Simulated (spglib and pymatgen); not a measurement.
Space group Cmcm (No. 63); a = 4.343 Å, b = 10.492 Å, c = 8.327 Å, α = 90.00°, β = 90.00°, γ = 90.00°

```csv
atom,site,symmetry,x,y,z
La,4c,m2m,0.0000,0.5606,0.2500
Mg,8f,m..,0.0000,0.1538,0.5541
Pd,4c,m2m,0.0000,0.2775,0.2500
```

Which lines does a powder of this crystal give with Fe Kα radiation (λ = 1.93735 Å)?

Simulated powder pattern, Fe Kα, λ = 1.93735 Å (kinematic, ideal powder, no thermal factors, no anomalous dispersion; the 30 strongest lines at most, above 1 %, up to 2θ = 90°):

```csv
2θ (°),d (Å),I/Imax (%),hkl
21.28,5.246,2.3,(020)
25.21,4.439,6.1,(021)
26.91,4.164,75,(002)
27.94,4.013,42,(110)
31.09,3.615,11,(111)
39.18,2.889,77,(112)
41.66,2.724,3.1,(130)
43.94,2.589,100,(131)
45.56,2.502,43,(041)
46.51,2.453,8.0,(023)
50.22,2.283,12,(113)
51.76,2.219,9.4,(042)
52.99,2.172,26,(200)
55.46,2.082,17,(004)
59.77,1.944,36,(133)
60.41,1.925,17,(202)
61.07,1.906,12,(043)
63.23,1.848,13,(114)
72.41,1.640,22,(241)
73.13,1.626,4.4,(223)
73.86,1.612,7.3,(062)
76.66,1.562,4.2,(153)
77.23,1.552,5.8,(242)
80.27,1.503,12,(204)
85.08,1.433,10,(243)
85.96,1.421,17,(135)
86.26,1.417,11,(170)
87.10,1.406,8.8,(045)
87.81,1.397,3.6,(171)
88.53,1.388,5.4,(006)
```

The structure is the DFT-relaxed one (GGA, GGA+U or r2SCAN) of Materials Project entry mp-12996. Worked out with spglib and pymatgen to 0.01 Å.
